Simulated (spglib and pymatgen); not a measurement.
A powder of ErInPd is hexagonal.

Simulated powder pattern, Cu Kα, λ = 1.54184 Å (kinematic, ideal powder, no thermal factors, no anomalous dispersion; the 18 strongest lines at most, above 1 %, up to 2θ = 90°):

| 2θ (°) | I/Imax (%) |
|---|---|
| 26.87 | 7.4 |
| 33.41 | 100 |
| 35.80 | 46 |
| 36.12 | 84 |
| 40.79 | 40 |
| 43.38 | 18 |
| 48.46 | 21 |
| 49.52 | 15 |
| 55.61 | 17 |
| 61.70 | 19 |
| 65.15 | 19 |
| 66.24 | 31 |
| 71.81 | 10 |
| 75.86 | 6.4 |
| 76.05 | 11 |
| 80.74 | 7.8 |
| 82.30 | 7.5 |
| 85.47 | 5.8 |

Task: Assign Miller indices and find the cell.

Result: Centring P, a = b = 7.663 Å, c = 3.757 Å, α = β = 90.00°, γ = 120.00°. Lines: 26.87° (2 0 -2 0), 33.41° (1 1 -2 1), 35.80° (2 1 -3 0), 36.12° (2 0 -2 1), 40.79° (3 0 -3 0), 43.38° (2 1 -3 1), 48.46° (0002), 49.52° (3 1 -4 0), 55.61° (3 1 -4 1), 61.70° (2 1 -3 2), 65.15° (3 0 -3 2), 66.24° (3 2 -5 1), 71.81° (3 1 -4 2), 75.86° (4 2 -6 0), 76.05° (5 0 -5 1), 80.74° (1 1 -2 3), 82.30° (2 0 -2 3), 85.47° (5 1 -6 1). The structure behind the pattern has space group P-62m (No. 189); the lines alone need not fix it.

Structure: Materials Project mp-4508, relaxed with DFT. (spglib and pymatgen; tolerance 0.01 Å.)
